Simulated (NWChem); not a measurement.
# C₃H₄N₂; SMILES C/C=N/C#N

All runs: NWChem. Geometry: optimised at PBE0/def2-SVP. Level: PBE/def2-SVP with COSMO at NWChem's default radii, gas-phase geometry; rows give the dielectric constant.

| dielectric constant | electrostatic solvation energy (kcal/mol) | dipole in solution (D) |
|---|---|---|
| 2.0 | -3.5 | 5.84 |
| 2.4 | -4.2 | 5.99 |
| 7.6 | -6.7 | 6.56 |
| 25.0 | -7.6 | 6.77 |
| 78.4 | -7.9 | … |

Question: Some entries are withheld; supply them.

Answer: 
- 78.4, dipole in solution (D): 6.84
